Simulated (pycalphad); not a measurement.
Phase fractions of Al-11.2Ta (at.%)

CALPHAD calculation (pycalphad, COST 507 light-alloy database (1999)), 1 atm. These are 1990s assessments: newer ones move some temperatures and phases. Phase fractions are per mole of atoms.

```json
[
 {"T (K)": "1850", "LIQUID": "1.000", "AL3M_D022": "-", "FCC_A1": "-"},
 {"T (K)": "1750", "LIQUID": "0.770", "AL3M_D022": "0.230", "FCC_A1": "-"},
 {"T (K)": "1650", "LIQUID": "0.648", "AL3M_D022": "0.352", "FCC_A1": "-"},
 {"T (K)": "1550", "LIQUID": "0.599", "AL3M_D022": "0.401", "FCC_A1": "-"},
 {"T (K)": "1450", "LIQUID": "0.576", "AL3M_D022": "0.424", "FCC_A1": "-"},
 {"T (K)": "1350", "LIQUID": "0.564", "AL3M_D022": "0.436", "FCC_A1": "-"},
 {"T (K)": "1250", "LIQUID": "0.557", "AL3M_D022": "0.443", "FCC_A1": "-"},
 {"T (K)": "1150", "LIQUID": "0.554", "AL3M_D022": "0.446", "FCC_A1": "-"},
 {"T (K)": "1050", "LIQUID": "0.553", "AL3M_D022": "0.447", "FCC_A1": "-"},
 {"T (K)": "950", "LIQUID": "0.552", "AL3M_D022": "0.448", "FCC_A1": "-"},
 {"T (K)": "850", "LIQUID": "-", "AL3M_D022": "0.447", "FCC_A1": "0.553"},
 {"T (K)": "750", "LIQUID": "-", "AL3M_D022": "0.448", "FCC_A1": "0.552"},
 {"T (K)": "650", "LIQUID": "-", "AL3M_D022": "0.448", "FCC_A1": "0.552"},
 {"T (K)": "550", "LIQUID": "-", "AL3M_D022": "0.448", "FCC_A1": "0.552"}
]
```

Database names, with the compositions (at.%) that they take in these runs: AL3M_D022: Al 75 Ta 25. FCC_A1 is fcc.
